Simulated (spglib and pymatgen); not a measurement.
Na6GaAs3 structure problem

Space group P1 (No. 1); a = 8.351 Å, b = 8.405 Å, c = 16.369 Å, α = 95.86°, β = 94.12°, γ = 119.61°

```
atom  site  symmetry       x       y       z
----  ----  --------  ------  ------  ------
Na      1a         1  0.1615  0.9790  0.9290
Na      1a         1  0.0307  0.8592  0.5802
Na      1a         1  0.4342  0.9212  0.8115
Na      1a         1  0.7661  0.9580  0.6990
Na      1a         1  0.1453  0.6391  0.4692
Na      1a         1  0.5541  0.7883  0.3108
Na      1a         1  0.0525  0.5607  0.6982
Na      1a         1  0.6415  0.7998  0.4995
Na      1a         1  0.4914  0.6896  0.9375
Na      1a         1  0.8427  0.7109  0.1995
Na      1a         1  0.1577  0.3548  0.9983
Na      1a         1  0.2546  0.3722  0.2036
Na      1a         1  0.7485  0.6246  0.7974
Na      1a         1  0.8417  0.6455  0.0024
Na      1a         1  0.1541  0.2938  0.8025
Na      1a         1  0.5080  0.3120  0.0631
Na      1a         1  0.3445  0.1838  0.4952
Na      1a         1  0.9462  0.4418  0.2929
Na      1a         1  0.4275  0.2125  0.6944
Na      1a         1  0.2390  0.0285  0.3052
Na      1a         1  0.7209  0.2106  0.5595
Na      1a         1  0.5661  0.0784  0.1875
Na      1a         1  0.9683  0.1521  0.4223
Na      1a         1  0.8392  0.0212  0.0717
Ga      1a         1  0.2013  0.7045  0.0912
Ga      1a         1  0.3661  0.5298  0.5956
Ga      1a         1  0.6459  0.4708  0.4080
Ga      1a         1  0.7987  0.2962  0.9079
As      1a         1  0.1798  0.9934  0.1210
As      1a         1  0.3872  0.8458  0.6270
As      1a         1  0.1026  0.6039  0.8952
As      1a         1  0.4971  0.6923  0.1207
As      1a         1  0.9180  0.7715  0.3853
As      1a         1  0.3285  0.4576  0.3976
As      1a         1  0.6766  0.5351  0.5999
As      1a         1  0.0844  0.2347  0.6179
As      1a         1  0.5017  0.3076  0.8801
As      1a         1  0.8963  0.3962  0.1026
As      1a         1  0.6266  0.1638  0.3739
As      1a         1  0.8202  0.0062  0.8806
```

Compute the powder pattern for neutron radiation (λ = 1.5401 Å).

Simulated powder pattern, neutron, λ = 1.5401 Å (kinematic, ideal powder, no thermal factors, coherent scattering alone; the 30 strongest lines at most, above 1 %, up to 2θ = 90°):

| 2θ (°) | I/Imax (%) | hkl |
|---|---|---|
| 10.96 | 17 | (002) |
| 13.31 | 14 | (1 -1 1) |
| 22.03 | 46 | (004) |
| 22.31 | 25 | (1 1 -2) |
| 22.41 | 24 | (2 -1 1) |
| 22.48 | 26 | (-1 2 1) |
| 33.53 | 18 | (114) |
| 36.41 | 90 | (2 -1 5) |
| 36.52 | 79 | (1 1 -6) |
| 36.85 | 93 | (-1 2 5) |
| 36.86 | 92 | (0 -3 1) |
| 37.11 | 91 | (-3 0 1) |
| 37.22 | 100 | (3 -3 0) |
| 52.62 | 29 | (2 -4 6) |
| 52.95 | 34 | (224) |
| 53.64 | 33 | (-4 2 6)+(-4 4 3) |
| 57.07 | 19 | (0 0 10) |
| 65.58 | 15 | (1 1 10) |
| 65.97 | 16 | (1 4 -7) |
| 66.29 | 19 | (5 -4 5) |
| 66.37 | 17 | (5 -1 4) |
| 66.49 | 23 | (3 3 -2)+(406) |
| 66.58 | 18 | (4 1 -7) |
| 66.61 | 20 | (-1 5 4) |
| 66.71 | 21 | (3 -6 1) |
| 67.15 | 22 | (-4 5 5)+(219) |
| 67.19 | 21 | (-6 3 1) |
| 70.25 | 19 | (039)+(-5 2 8) |
| 78.44 | 14 | (0 -6 2)+(1 1 12) |
| 79.32 | 15 | (6 -6 0) |

Coordinates from mp-1173830 of the Materials Project (computed, not measured). Worked out with spglib and pymatgen to 0.01 Å.
